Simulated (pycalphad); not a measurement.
# Phase fractions of Al-13.25Cu (wt.%)

Source of the numbers: pycalphad with the COST 507 light-alloy database (1999); pressure 1 atm. These are 1990s assessments: newer ones move some temperatures and phases. Amounts are mole fractions of atoms. Kinetics are ignored, which matters at the lower temperatures.

| T (°C) | liquid | fcc | ALCU_THETA |
|---|---|---|---|
| 627 | 1.000 | - | - |
| 602 | 0.583 | 0.417 | - |
| 577 | 0.377 | 0.623 | - |
| 552 | 0.255 | 0.745 | - |
| 527 | - | 0.866 | 0.134 |
| 502 | - | 0.855 | 0.145 |
| 477 | - | 0.846 | 0.154 |
| 452 | - | 0.840 | 0.160 |
| 427 | - | 0.835 | 0.165 |
| 402 | - | 0.830 | 0.170 |
| 377 | - | 0.827 | 0.173 |
| 352 | - | 0.825 | 0.175 |
| 327 | - | 0.823 | 0.177 |
| 302 | - | 0.821 | 0.179 |
| 277 | - | 0.820 | 0.180 |
| 252 | - | 0.819 | 0.181 |
| 227 | - | 0.819 | 0.181 |
| 202 | - | 0.818 | 0.182 |
| 177 | - | 0.818 | 0.182 |
| 152 | - | 0.818 | 0.182 |
| 127 | - | 0.817 | 0.183 |

Database names, with the compositions (at.%) that they take in these runs: ALCU_THETA: Al 67 Cu 32.
